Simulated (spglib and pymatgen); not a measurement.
# NdEr3: a form to analyse

NdEr3: hexagonal, a = 7.2172 Å, b = 7.2172 Å, c = 5.7659 Å, α = 90.00°, β = 90.00°, γ = 120.00°.

Give the spacings of the planes (132) and (3 0 -2) and the angle between them.

d(132) = 1.486 Å, d(3 0 -2) = 1.689 Å, angle between normals 79.6°; both lie in the zone [-6 8 -9].

Compute d for (-1 1 0) and (331) and their interplanar angle.

d(-1 1 0) = 6.250 Å, d(331) = 1.178 Å, angle between normals 90.0°; both lie in the zone [1 1 -6].

Compute d for (312) and (2 -1 1) and their interplanar angle.

d(312) = 1.486 Å, d(2 -1 1) = 3.059 Å, angle between normals 37.2°; both lie in the zone [3 1 -5].

Coordinates from mp-1186305 of the Materials Project (computed, not measured). By spglib and pymatgen, symprec 0.01 Å.
